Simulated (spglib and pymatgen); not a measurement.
Simulated powder pattern, Cu Kα, λ = 1.54184 Å (kinematic, ideal powder, no thermal factors, no anomalous dispersion; the 14 strongest lines at most, above 1 %, up to 2θ = 90°):

```csv
2θ (°),I/Imax (%)
32.43,46
36.43,22
40.16,13
41.61,15
42.32,60
44.46,100
49.56,20
50.46,15
63.05,13
63.82,10
67.91,12
71.16,23
77.39,22
84.64,10
```

### Question
Pick the candidate that matches the pattern.
(A) Y3Ni13B2, P6/mmm (No. 191), a = b = 4.9326 Å, c = 10.8520 Å, α = β = 90.00°, γ = 120.00°
(B) Y12Ni6Pb, Im-3 (No. 204), a = b = c = 9.7549 Å, α = β = γ = 90.00°
(C) YAl3Ni2, P6/mmm (No. 191), a = b = 8.9791 Å, c = 4.0367 Å, α = β = 90.00°, γ = 120.00°
(D) YNiB4, I4/mmm (No. 139), a = b = 7.5436 Å, c = 8.5326 Å, α = β = γ = 90.00°

### Answer
A, Y3Ni13B2, P6/mmm (No. 191), a = b = 4.9326 Å, c = 10.8520 Å, α = β = 90.00°, γ = 120.00°

Other candidates: Y12Ni6Pb, DFT-relaxed, Materials Project mp-600480; YNiB4, DFT-relaxed, Materials Project mp-1190178; YAl3Ni2, DFT-relaxed, Materials Project mp-5063.

Structure: Materials Project mp-567863, relaxed with DFT. (spglib and pymatgen; tolerance 0.01 Å.)
